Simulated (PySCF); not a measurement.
# Computed properties of C2H7GaO, SMILES [GaH]([OH])[CH2]C

Ga(H)(Et)(OH) (C₂H₇GaO), SMILES C[CH2][GaH][OH]. Geometry: B3LYP-D3(BJ)/def2-SVP. The structure was generated by enumeration; whether it is a known compound was not checked. One conformer was computed; it need not be the lowest. All values are computed for the isolated molecule unless a solvent is named; none is compared with measurement here.

**Structure.** The optimised structure has Cs symmetry. All 27 harmonic modes at B3LYP-D3(BJ)/def2-SVP (PySCF) are real, so it is a minimum. With heavy atoms numbered as in [GaH:1]([CH2:3][CH3:4])[OH:10], the shortest bond between them is C3–C4 at 1.533 Å and the longest Ga1–C3 at 1.986 Å.

**Vibrations.** The strongest infrared lines (harmonic, unscaled, degenerate partners summed) lie at 1973 cm⁻¹ (203 km/mol, H 99 %), 797 cm⁻¹ (173 km/mol, H 90 %, O 8 %), 356 cm⁻¹ (113 km/mol, H 85 %, O 10 %). The softest mode is at 64 cm⁻¹ and the zero-point energy is 53.0 kcal/mol.

**Electronic structure.** B3LYP/def2-TZVP (PySCF) places the frontier levels at -7.44 and -1.00 eV, a gap of 6.44 eV, and gives a dipole moment of 2.32 D and a mean polarisability of 56.6 bohr³. PBE/def2-TZVP (PySCF) at the same geometry gives -6.38 and -1.50 eV, so its gap is 1.56 eV narrower. An orbital gap is neither the optical nor the fundamental gap.

**Excitations.** TDA-B3LYP/def2-SVPD (PySCF) has S1 at 5.32 eV (233 nm, f = 0.000, dark); the most intense of the 10 singlets computed lies at 7.90 eV (f = 0.17). T1 (TDA) is at 5.01 eV, 0.31 eV under S1. TDA-PBE/def2-SVPD (PySCF) puts S1 at 5.00 eV. No vertical singlet excitation falls in the visible range (under 3.1 eV).

**NMR.** GIAO shifts at PBE0/pcSseg-1 (PySCF) (non-relativistic, atoms alike by connectivity averaged): ¹³C from 12.5 to 13.8 ppm against TMS; ¹H from 1.0 to 5.7 ppm against TMS.
